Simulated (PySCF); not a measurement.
Gas-phase reaction: SnF2 + 2 H2 = SnH3F + HF

Method: PySCF energies (xtb for GFN2) plus ideal-gas RRHO corrections (1 bar). † marks an energy on the PBE0/def2-TZVP geometry and frequencies; other levels use their own. MP2 and CCSD(T) freeze the core. All species are closed-shell singlets. B3LYP is the form with VWN-RPA correlation. Sn: scalar-relativistic def2 core potential, no spin-orbit coupling. SnH3F: computed as isolated molecules; such fragments, hydroxides, amides, oligomers or adducts are transient or little studied in the gas. MP2 isn't extrapolated to the basis-set limit. CCSD(T) isn't extrapolated to the basis-set limit.

```tsv
level	ΔH°(298 K), kJ
B3LYP/def2-TZVP†	124
BLYP/def2-TZVP†	154
CCSD(T)/def2-TZVPP†	?
GFN2-xTB	?
MP2/def2-TZVPP†	94
PBE0/def2-TZVP	?
LDA/def2-TZVP†	73
```

Task: Complete the blanks.

Result: 
- CCSD(T)/def2-TZVPP†, ΔH°(298 K), kJ: 77
- GFN2-xTB, ΔH°(298 K), kJ: 237
- PBE0/def2-TZVP, ΔH°(298 K), kJ: 87
